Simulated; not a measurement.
# 1T-CdClI monolayer in a perpendicular field, part 2 of 4

Aim: how the 1T-CdClI monolayer screens a field along its normal, and what the field does to its bands. A positive field points along +c.

Plane-wave DFT, PBE-D4, built-in PAW (the session's first sound run).

So far, gap on the k-mesh (eV): step 2 (relaxing the slab) 2.42.

## (3) Atoms held, field 0, start network

A sawtooth potential applies the field, turning back in the middle of the vacuum. With the dipole correction the typed value is the field outside the slab. The induced dipole is small, so the SCF threshold is tight.

The cell differs from the one that the last finished run ended in (c 35.629 → 21.157 Å).

File input.yaml:

```yaml
crystal:
  lattice:
    - [4.0729050616, 0.0, 0.0]
    - [-2.0364525308, 3.5272392505, 0.0]
    - [0.0, 0.0, 21.1573609085]
  atoms:
    - { symbol: I, position: [0.6666666667, 0.3333333333, 0.4253838671] }
    - { symbol: Cd, position: [0.0, 0.0, 0.5105027184] }
    - { symbol: Cl, position: [0.3333333333, 0.6666666667, 0.5746161329] }
kpoints:
  mp_grid: { grid: [12, 12, 1] }
  band_path:
    path: [[0, 0, 0], [0.5, 0, 0], [0.33333333, 0.33333333, 0], [0, 0, 0]]
    npoints: 16
hamiltonian:
  xc: pbe
  dispersion: d4
scf:
  occupations: { method: fermi_dirac, width: 0.05 }
  convergence: { dr2_threshold: 1.0e-10 }
efield:
  axis: 3
  dipole_correction: true
  ramp_position: 0.97
  ramp_width: 0.06
  amplitude: 0
output:
  dos: { projected: true, e_range: [-6, 5] }
  bader: true
  write_potential: true
  write_density: true
  volumetric_format: npy
  elf: true
```

The run is started by

```bash
$ dft run input.yaml --threads 4 --pin off --max-ram 6144MiB --backend cpu --events-out ev --progress --plain --runs-dir out
```

Numbers of over 12 decimals in the logs are rounded to 6 here.

The program printed:

```text
[...]
Crystal: 3 atoms, lattice volume = 303.949 Å³
Basis set: ecut = 420 eV, 5891 PW (Γ)
Bands: 27, of which v1, the nominal top of the filled ones, is band 22 counted from 1 (21 counted from 0)
Symmetry: 6 space group operations
[...]
k-points: 19 of 144 (time reversal used)
[...]
SCF iter   1: F=—  HF=-16849.971414 eV  |F-HF|=—  |Δ(HF+E_count)|=         —  Δρ=6.13e-4  dr2=4.68e-3  ethr=1.77e-3  p=-0.051 e·Å  D=-3.02e-2 V/Å  ΔV_dip=0.64 eV  dr2_dipole=1.28e-3  V_vac-E_F(+/−)=5.41/4.78 eV  ⟨swp⟩=13.1  Hψ=3268  notcnv=0
efield: sawtooth ramp at fractional position 0.9700 (set: `efield.ramp_position`, or a place that a band, a saddle search or an elastic batch's reference lends), width 0.0600; the density the first Hamiltonian is built on has a dipole p = -0.051 e·Å; the dipole correction subtracts the counter field D = -3.02e-2 V/Å, which shifts the + side's vacuum level by +0.64 eV against the − side's; the planar-averaged density in the ramp window peaks in size at 8.1e-6 e/Å³
[...]
SCF iter   2: F=—  HF=-16849.972231 eV  |F-HF|=—  |Δ(HF+E_count)|=   8.17e-4  Δρ=4.69e-4  dr2=3.15e-3  ethr=1.06e-5  p=-0.032 e·Å  D=-1.90e-2 V/Å  ΔV_dip=0.40 eV  dr2_dipole=5.20e-4  V_vac-E_F(+/−)=5.25/4.85 eV  ⟨swp⟩=2.8  Hψ=1081  notcnv=0  defer=15
[...]
SCF iter  10: F=-16849.971923 eV  HF=-16849.971923 eV  |F-HF|=7.28e-12  |Δ(HF+E_count)|=  7.28e-11  Δρ=3.79e-8  dr2=6.31e-12  ethr=1.00e-12  p=-0.037 e·Å  D=-2.23e-2 V/Å  ΔV_dip=0.47 eV  dr2_dipole=5.92e-14  V_vac-E_F(+/−)=5.25/4.78 eV  ⟨swp⟩=11.1  Hψ=1640  notcnv=0
SCF 1 converged in 10 iterations: F = -16849.971923 eV  dr2 = 6.31e-12
[...]
NSCF: frozen V_eff on 49 k-points
efield: sawtooth ramp at fractional position 0.9700 (kept from the solve that this one continues, or follows in the run), width 0.0600; the density the first Hamiltonian is built on has a dipole p = -0.037 e·Å; the dipole correction subtracts the counter field D = -2.23e-2 V/Å, which shifts the + side's vacuum level by +0.47 eV against the − side's; the planar-averaged density in the ramp window peaks in size at 4.3e-6 e/Å³
[...]
SCF converged after 10 iterations
Free energy (F): -16849.971923 eV
[...]
Internal energy: -16849.971923 eV  (E = F + TS)
E sigma→0 (E₀):  -16849.971923 eV
Fermi energy:    -1.382021 eV
Dipole field:    D = -0.022269 V/Å  (p = -0.037406 e·Å, saw-weighted, corrected)
Work function:   Φ+ = 5.2514 eV   Φ− = 4.7802 eV
Levels:          The Fermi level and band energies are counted from a zero that moves with the ramp; work functions are not
[...]
--- Band table (eV; the first three rows and the last of 19) ---
  k-point 0: bands = [... 18 lower, -4.5517, -4.2113, -2.6269, -2.6269, -0.2023, 2.0916, 3.0904, 3.5411, ... 1 higher]
  k-point 1: bands = [... 18 lower, -4.5871, -4.1780, -2.9310, -2.6767, -0.0209, 2.3664, 3.1197, 3.5826, ... 1 higher]
  k-point 2: bands = [... 18 lower, -4.6859, -4.1015, -3.5746, -2.8013, 0.3370, 2.6566, 3.1983, 3.7725, ... 1 higher]
  k-point 18: bands = [... 18 lower, -5.5056, -5.1874, -4.0789, -3.5353, 0.5779, 3.4349, 4.0672, 4.7417, ... 1 higher]
--- Bader charges: 3 sites ---
  site symbol  charge [e]  shift [e]
     0      I     -0.3877     0.0001
     1     Cd      0.9705     0.0006
     2     Cl     -0.5829     0.0006
  estimated error of the sums over rays = 4.1e-4 e
```

Wall time 11 s (4 threads of AMD EPYC 7B13 (Zen 3), shared host); peak memory 0.7 GiB; 42 s of CPU time.

Reading the cycles: dr2 is the Hartree energy of the density residual (eV), the measure of convergence; HF is the Harris–Foulkes estimate of the energy, which meets the free energy F at convergence.

This step gave:

| Item | Value |
| --- | --- |
| dipole along the normal | -0.03741 e·Å |
| gap along the path | 2.425 eV |
| smallest direct gap along the path | 2.425 eV |
| step between the vacuum levels | 0.4711 eV |
| ionisation energy, upper face | 6.496 eV |
| electron affinity, upper face | 4.072 eV |
| ionisation energy, lower face | 6.025 eV |
| gap, the smaller of path and mesh | 2.425 eV |

Running mean over a fixed 2.8 Å (it still follows the layers) of the planar mean; the ramp of the sawtooth is left out. Table of electron's electrostatic potential energy less the Fermi level by z:

```tsv
z (Å)	electron's electrostatic potential energy less the Fermi level (eV)
2.94	4.78
3.38	4.78
3.82	4.78
4.11	4.78
4.55	4.78
5.00	4.78
5.44	4.77
5.88	4.74
6.17	4.69
6.61	4.43
7.05	3.65
7.49	2.62
7.93	1.57
8.37	0.396
8.67	-0.339
9.11	-1.49
9.55	-2.56
9.99	-3.02
10.43	-3.40
10.73	-3.69
11.17	-3.81
11.61	-3.26
12.05	-2.00
12.49	-0.488
12.78	0.465
13.22	1.94
13.66	3.50
14.10	4.69
14.55	5.12
14.99	5.22
15.28	5.24
15.72	5.25
16.16	5.25
16.60	5.25
17.04	5.25
17.34	5.25
17.78	5.25
18.22	5.25
```

The density of states has structure finer than the step of the table below, so its rows give means over 0.25 eV, whole bins alone (the curve runs from -6 to 3.15 eV). Peaks (eV: height): -5.480: 16.1, -4.980: 4.22, -3.460: 6.92, -2.470: 10.4, -2.250: 7.10, -2.170: 17.2, 1.910: 10.7.

Table of density of states by energy, zero at the Fermi level of the run, which the smearing sets inside the gap; means over each step:

energy (eV), density of states (states/eV a cell) and a bar:
```
    -5.75        0.0 
    -5.50        4.5 ########################
    -5.25        2.3 ############
    -5.00        1.9 ##########
    -4.75        0.5 ###
    -4.50        2.7 ##############
    -4.25        2.5 #############
    -4.00        3.1 #################
    -3.75        3.9 #####################
    -3.50        4.8 ##########################
    -3.25        3.0 ################
    -3.00        1.0 #####
    -2.75        1.8 ##########
    -2.50        4.2 ######################
    -2.25        5.6 ##############################
    -2.00        2.4 #############
    -1.75        2.4 #############
    -1.50        1.4 ########
    -1.25        0.5 ###
    -1.00        0.0 
    -0.75        0.0 
    -0.50        0.0 
    -0.25        0.0 
     0.00        0.0 
     0.25        0.0 
     0.50        0.0 
     0.75        0.0 
     1.00        0.0 
     1.25        0.2 #
     1.50        1.6 ########
     1.75        3.2 #################
     2.00        3.1 #################
     2.25        0.0
```

Projected DOS per atom over height of the atomic layer and energy from the Fermi level. Layers: I Cd Cl from below.

Ten even steps from '_' (0.00 states/eV) to '@' (2.92 states/eV), each cell a mean:
```
______
______
__::__
::**..
__..__
______
______
______
______
______
..____
++____
@@__..
@@__--
::__::
--__%%
::__@@
::__**
--__==
......
::--++
______
```
Columns: height of the atomic layer (Å) from 9 to 12.2 (not evenly spaced); rows upwards: energy from the Fermi level (eV) from -5.96 to 3.13.

The electronic bands at the labelled points (eV, zero at the Fermi level of the run, which the smearing sets inside the gap):

```tsv
point	band 19	band 20	band 21	band 22	band 23	band 24	band 25	band 26
Γ	-3.17	-2.83	-1.24	-1.24	1.18	3.47	4.47	4.92
halfway	-3.44	-2.92	-2.52	-1.57	1.90	3.89	4.93	5.51
M	-3.73	-3.49	-2.25	-1.81	1.37	3.96	5.40	5.67
halfway	-4.04	-3.52	-2.36	-2.18	1.73	4.68	5.38	5.84
K	-4.12	-3.81	-2.70	-2.15	1.96	4.82	5.45	6.12
halfway	-3.77	-2.96	-2.46	-1.89	2.03	4.38	4.83	5.76
Γ	-3.17	-2.83	-1.24	-1.24	1.18	3.47	4.47	4.92
```

Electrostatic potential energy in the ca plane at fractional y = 0.000, with atoms of Cd within 0.2 Å of it. With pseudopotentials it is smooth inside the atoms' cores, unlike the true potential.

Ten even steps from '0' (-23 eV) to '9' (4 eV), each cell a mean:
```
99999999999999998610000479999999999999999999
99999999999999998740002689999999999999999999
99999999999999988875446889999999999999999999
99999999999998877888788889999999999999999999
99999999999998766788888889999999999999999999
99999999999998766789998888999999999999999999
99999999999998777888888889999999999999999999
99999999999999888887667889999999999999999999
99999999999999998852114789999999999999999999
99999999999999998720000589999999999999999999
99999999999999998600000479999999999999999999
```
Columns run along c (16.0 Å, from fractional 0.16 to 0.92 of the cell; values clipped at the 3rd and 97th percentile), rows up along a (4.1 Å). Atoms in or near the plane, at fractional coordinates: Cd at (0.51, 0.00).

Valence density in the ca plane at fractional y = 0.000, with atoms of Cd within 0.2 Å of it. It is the smooth field of the valence electrons, not physical close to the nuclei.

Ten steps, logarithmic in the rise over the least value, from '0' (0 e/Å³) to '9' (21 e/Å³), each cell a mean:
```
00000000000000000000013799731000000000000000
00000000000000000000012466420000000000000000
00000000000000000000111122210000000000000000
00000000000000000011111111111100000000000000
00000000000000000012211000011100000000000000
00000000000000000112211000011110000000000000
00000000000000000011111000011100000000000000
00000000000000000001111111111000000000000000
00000000000000000000011344310000000000000000
00000000000000000000012588631000000000000000
00000000000000000000013799841000000000000000
```
Columns run along c (16.0 Å, from fractional 0.09 to 0.85 of the cell), rows up along a (4.1 Å). Atoms in or near the plane, at fractional coordinates: Cd at (0.51, 0.00).

ELF in the ca plane at fractional y = 0.000, with atoms of Cd within 0.2 Å of it. It is the smooth field of the valence electrons, not physical close to the nuclei.

Ten even steps from '0' (0.00) to '9' (0.83), each cell a mean:
```
00000000000000000000112588631000000000000000
00000000000000000112211355421000000000000000
00000000000000012456542122112221000000000000
00000000000000125788874211135654200000000000
00000000000000246898886311368875310000000000
00000000000000247898887311368876310000000000
00000000000000136888886211257765210000000000
00000000000000013577763111123442100000000000
00000000000000001233321234211110000000000000
00000000000000000001112467521000000000000000
00000000000000000000013699631000000000000000
```
Columns run along c (16.0 Å, from fractional 0.09 to 0.85 of the cell), rows up along a (4.1 Å). Atoms in or near the plane, at fractional coordinates: Cd at (0.51, 0.00).

The gap is 2.42 eV, with the valence edge 6.50 eV and the conduction edge 4.07 eV under the upper vacuum level. Spin-orbit coupling, left out in this run, matters for the bands of elements this heavy.

## (4) Single point, field 0.1 V/Å

input.yaml: that of step 3 with these lines changed.

```diff
@@ -23,8 +23,6 @@
   dipole_correction: true
-  ramp_position: 0.97
-  ramp_width: 0.06
-  amplitude: 0
+  ramp_position: 0.9395
+  ramp_width: 0.1035
+  amplitude: 0.1
 output:
-  dos: { projected: true, e_range: [-6, 5] }
-  bader: true
   write_potential: true
@@ -32,2 +30 @@
   volumetric_format: npy
-  elf: true
```

The program printed:

```text
[...]
Crystal: 3 atoms, lattice volume = 303.949 Å³
Basis set: ecut = 420 eV, 5891 PW (Γ)
Bands: 27, of which v1, the nominal top of the filled ones, is band 22 counted from 1 (21 counted from 0)
Symmetry: 6 space group operations
[...]
k-points: 19 of 144 (time reversal used)
[...]
k-point 0: bands = [... 18 lower, -4.5267, -4.2075, -2.6474, -2.6474, -0.1988, 2.0739, 2.8157, 3.6527, ... 1 higher]
  k-point 1: bands = [... 18 lower, -4.5624, -4.1755, -2.9511, -2.6968, -0.0169, 2.3438, 2.8719, 3.7072, ... 1 higher]
  k-point 2: bands = [... 18 lower, -4.6619, -4.1004, -3.5938, -2.8207, 0.3410, 2.6321, 3.0212, 3.7535, ... 1 higher]
  k-point 18: bands = [... 18 lower, -5.4968, -5.1922, -4.0790, -3.5508, 0.5748, 3.4175, 4.0561, 4.7439, ... 1 higher]
[key lines of the parts left out:]
SCF converged after 11 iterations
Free energy (F): -16849.970048 eV
Fermi energy:    -1.390661 eV
Dipole field:    D = -0.000054 V/Å  (p = -0.000091 e·Å, saw-weighted, corrected)
```

Wall time 7.5 s (4 threads); peak memory 0.67 GiB; 28 s of CPU time.

The dipole is -9.1e-5 e·Å, 0.0373 e·Å from its value without field, and the gap 2.449 eV.

## (5) Single point, field -0.1 V/Å

input.yaml: that of step 4 with these lines changed.

```diff
@@ -25,3 +25,3 @@
   ramp_width: 0.1035
-  amplitude: 0.1
+  amplitude: -0.1
 output:
```

The program printed:

```text
[...]
Crystal: 3 atoms, lattice volume = 303.949 Å³
Basis set: ecut = 420 eV, 5891 PW (Γ)
Bands: 27, of which v1, the nominal top of the filled ones, is band 22 counted from 1 (21 counted from 0)
Symmetry: 6 space group operations
[...]
k-points: 19 of 144 (time reversal used)
[...]
k-point 0: bands = [... 18 lower, -4.5693, -4.2073, -2.5990, -2.5990, -0.1995, 2.1116, 3.2550, 3.3437, ... 1 higher]
  k-point 1: bands = [... 18 lower, -4.6045, -4.1727, -2.9034, -2.6490, -0.0186, 2.3861, 3.3085, 3.3542, ... 1 higher]
  k-point 2: bands = [... 18 lower, -4.7025, -4.0949, -3.5477, -2.7744, 0.3396, 2.6655, 3.3482, 3.5753, ... 1 higher]
  k-point 18: bands = [... 18 lower, -5.5079, -5.1748, -4.0705, -3.5120, 0.5883, 3.4583, 4.0839, 4.7408, ... 1 higher]
[key lines of the parts left out:]
SCF converged after 11 iterations
Free energy (F): -16849.977528 eV
Fermi energy:    -1.366538 eV
Dipole field:    D = -0.044467 V/Å  (p = -0.074692 e·Å, saw-weighted, corrected)
```

It took 7.3 s on 4 threads; peak memory 0.66 GiB; 27 s of CPU time.

The dipole is -0.0747 e·Å, -0.0373 e·Å from its value without field, and the gap 2.400 eV.

## (6) Single point, field 0.5 V/Å

input.yaml: that of step 5 with these lines changed.

```diff
@@ -23,5 +23,5 @@
   dipole_correction: true
-  ramp_position: 0.9395
-  ramp_width: 0.1035
-  amplitude: -0.1
+  ramp_position: 0.8623
+  ramp_width: 0.2579
+  amplitude: 0.5
 output:
```

The program printed:

```text
[...]
Crystal: 3 atoms, lattice volume = 303.949 Å³
Basis set: ecut = 420 eV, 5891 PW (Γ)
Bands: 27, of which v1, the nominal top of the filled ones, is band 22 counted from 1 (21 counted from 0)
Symmetry: 6 space group operations
[...]
k-points: 19 of 144 (time reversal used)
[...]
k-point 0: bands = [... 18 lower, -4.4520, -4.2139, -2.7539, -2.7539, -0.2254, 1.4926, 2.0787, 2.9264, ... 1 higher]
  k-point 1: bands = [... 18 lower, -4.4889, -4.1866, -3.0557, -2.8022, -0.0411, 1.5770, 2.3474, 2.9636, ... 1 higher]
  k-point 2: bands = [... 18 lower, -4.5918, -4.1183, -3.6922, -2.9226, 0.3200, 1.7919, 2.6691, 3.0912, ... 1 higher]
  k-point 18: bands = [... 18 lower, -5.4950, -5.2315, -4.0965, -3.6348, 0.5359, 3.3067, 3.9599, 4.6310, ... 1 higher]
[key lines of the parts left out:]
SCF converged after 11 iterations
Free energy (F): -16849.999929 eV
Fermi energy:    -1.457284 eV
Dipole field:    D = 0.089096 V/Å  (p = 0.149657 e·Å, saw-weighted, corrected)
```

Wall time 7.6 s (4 threads); peak memory 0.66 GiB; 28 s of CPU time.

The dipole is 0.150 e·Å, 0.187 e·Å from its value without field, and the gap 2.528 eV.

## (7) Atoms held, field -0.3 V/Å

input.yaml: that of step 6 with these lines changed.

```diff
@@ -23,6 +23,8 @@
   dipole_correction: true
-  ramp_position: 0.8623
-  ramp_width: 0.2579
-  amplitude: 0.5
+  ramp_position: 0.9361
+  ramp_width: 0.1103
+  amplitude: -0.3
 output:
+  dos: { projected: true, e_range: [-6, 5] }
+  bader: true
   write_potential: true
@@ -30 +32,2 @@
   volumetric_format: npy
+  elf: true
```

The program printed:

```text
[...]
Crystal: 3 atoms, lattice volume = 303.949 Å³
Basis set: ecut = 420 eV, 5891 PW (Γ)
Bands: 27, of which v1, the nominal top of the filled ones, is band 22 counted from 1 (21 counted from 0)
Symmetry: 6 space group operations
[...]
k-points: 19 of 144 (time reversal used)
[...]
k-point 2: bands = [... 18 lower, -4.7465, -4.0914, -3.5040, -2.7312, 0.3316, 2.5931, 2.9536, 3.5688, ... 1 higher]
  k-point 18: bands = [... 18 lower, -5.5257, -5.1590, -4.0620, -3.4755, 0.5980, 3.4906, 4.1018, 4.7114, ... 1 higher]
--- Bader charges: 3 sites ---
  site symbol  charge [e]  shift [e]
     0      I     -0.3712     0.0001
     1     Cd      0.9666     0.0006
     2     Cl     -0.5953     0.0005
  estimated error of the sums over rays = 4.1e-4 e
[key lines of the parts left out:]
SCF converged after 11 iterations
Free energy (F): -16849.999919 eV
Fermi energy:    -1.348015 eV
Dipole field:    D = -0.088834 V/Å  (p = -0.149217 e·Å, saw-weighted, corrected)
```

Run time: 12 s. Hardware: 4 threads; peak memory 0.69 GiB; 45 s of CPU time.

The dipole is -0.149 e·Å, -0.112 e·Å from its value without field, and the gap 2.346 eV.

## (8) Response, atoms held

This step: plane-wave DFT, PBE-D4, built-in PAW; response to a field along the normal, atoms held.

The dipoles give the slope, and the difference of two potentials shows where the field is screened.

This step gave:

```yaml
equivalent_conductor_thickness_p_eps_0ae: 4.698 Å
distance_between_the_outer_atoms: 3.157 Å
```

Dipole of the cell against applied field:

```tsv
applied field (V/Å)	dipole of the cell (e·Å)
-0.300	-0.149
-0.100	-0.0747
0.000	-0.0374
0.100	-9.1e-5
0.500	0.150
```

Local field over the applied field, running mean. From the potentials at -0.1 and 0.1 V/Å; running mean over 2.5 Å. Table of local field over applied field by z:

```tsv
z (Å)	local field over applied field
4.11	0.999
4.55	0.998
5.00	0.995
5.44	0.988
5.88	0.969
6.32	0.925
6.76	0.841
7.20	0.714
7.64	0.563
8.08	0.407
8.52	0.265
8.96	0.164
9.40	0.122
9.84	0.125
10.28	0.142
10.87	0.172
11.31	0.203
11.75	0.249
12.19	0.328
12.64	0.442
13.08	0.578
13.52	0.716
13.96	0.838
14.40	0.924
14.84	0.970
15.28	0.989
15.72	0.996
16.16	0.999
16.60	1.000
17.04	1.000
```

Electrons, planar mean, per unit field. The induced electron density by z:

z (Å), induced electron density (e/Å³ per V/Å) and a bar from the least value:
```
      4.5    0.00001 ###############
      5.0    0.00002 ###############
      5.5    0.00006 ###############
      6.0    0.00019 ################
      6.5    0.00053 #################
      7.0    0.00137 #####################
      7.5    0.00282 ###########################
      8.0    0.00339 ##############################
      8.5    0.00147 #####################
      9.0    0.00069 ##################
      9.5   -0.00015 ##############
     10.0   -0.00124 #########
     10.5   -0.00073 ###########
     11.0    0.00042 #################
     11.5    0.00037 ################
     12.0   -0.00068 ############
     12.5   -0.00188 ######
     13.0   -0.00324 
     13.5   -0.00211 #####
     14.0   -0.00086 ###########
     14.5   -0.00029 #############
     15.0   -0.00009 ##############
     15.5   -0.00003 ###############
     16.0   -0.00001 ###############
     16.5    0.00000 ###############
     17.0    0.00000 ###############
```

The smaller of the gaps on the path and on the k-mesh, counted as 0 under 0.03 eV. Gap against applied field:

```tsv
applied field (V/Å)	gap (eV)
-0.300	2.35
-0.100	2.40
0.000	2.42
0.100	2.45
0.500	2.53
```

By hand: between -0.1 and 0.1 V/Å the dipole changes by 0.07460 e·Å, a slope of 0.3730 e·Å²/V. A perfect conductor of thickness t has p = ε₀AEt, so t = 180.95 × 0.3730 / 14.366 = 4.70 Å (e/ε₀ = 180.95 V·Å, A in Å²).

The induced dipole is that of a conductor 4.70 Å thick.

(Part 2 of 4 ends here.)

[Logs are printed without paths, hosts, clocks, repeated set-up lines and the standing remarks that a program may print on its own settings, such as how far it seeks lower states.]

[Hosts, paths, dates, database ids (printed as entryN), source tags and the programs' standing remarks are cut or masked in the printed files.]

[Maps of the electrostatic potential energy from the program leave out the sawtooth potential of an applied field or a dipole correction, so their vacuum need not be flat; planar profiles and work functions include it.]

[The density of states shown here was stored with 400 of the rows of the run's finer table, so its peaks can read low, often by over a quarter, or be missed, and its means over a window can be off by a tenth or more.]
